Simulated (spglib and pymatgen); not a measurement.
## Sc2BeB2Ir5 in P4/mbm

Space group P4/mbm (No. 127); a = b = 9.321 Å, c = 2.974 Å, α = β = γ = 90.00°

```
atom  site  symmetry       x       y       z
----  ----  --------  ------  ------  ------
Sc      4g      m.2m  0.1764  0.3236  0.0000
Be      2a     4/m..  0.0000  0.0000  0.0000
B       4g      m.2m  0.3719  0.1281  0.0000
Ir      8j       m..  0.2085  0.0682  0.5000
Ir      2c      m.mm  0.0000  0.5000  0.5000
```

Question: Decompose the zone-centre vibrations into irreducible representations and say which are IR or Raman active.

Answer: Point group 4/mmm, 20 atoms in the primitive cell, 60 modes. Γ = 4A1g + 4A2g + 4B1g + 4B2g + 4Eg + 2A1u + 5A2u + 4B1u + B2u + 12Eu. Acoustic: A2u + Eu. IR active: 4A2u + 11Eu. Raman active: 4A1g + 4B1g + 4B2g + 4Eg. Silent: 4A2g + 2A1u + 4B1u + B2u. (Labels as in phonopy's character tables, standard setting.)

Structure: Materials Project mp-1208984, relaxed with DFT. Worked out with spglib and pymatgen to 0.01 Å.
